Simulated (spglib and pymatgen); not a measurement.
YTe in P-6m2

```cif
data_TeY
_chemical_formula_sum 'Y1 Te1'
_space_group_name_H-M_alt 'P-6m2'
_space_group_IT_number 187
_space_group_name_Hall 'P -6 2'
_cell_length_a 4.10909
_cell_length_b 4.10909
_cell_length_c 4.06167
_cell_angle_alpha 90.000
_cell_angle_beta 90.000
_cell_angle_gamma 120.000
loop_
_atom_site_label
_atom_site_type_symbol
_atom_site_symmetry_multiplicity
_atom_site_Wyckoff_symbol
_atom_site_fract_x
_atom_site_fract_y
_atom_site_fract_z
_atom_site_occupancy
Y1 Y 1 a 0.00000 0.00000 0.00000 1
Te1 Te 1 d 0.33333 0.66667 0.50000 1
```

Question: How many optical modes are there at Γ, of which symmetry, and which show in IR and Raman spectra?

Answer: Point group -6m2, 2 atoms in the primitive cell, 6 modes. Γ = 2E' + 2A2''. Acoustic: E' + A2''. IR active: E' + A2''. Raman active: E'. Silent: none. (Labels as in phonopy's character tables, standard setting.)

Coordinates from mp-865430 of the Materials Project (computed, not measured). Analysis: spglib and pymatgen, 0.01 Å.
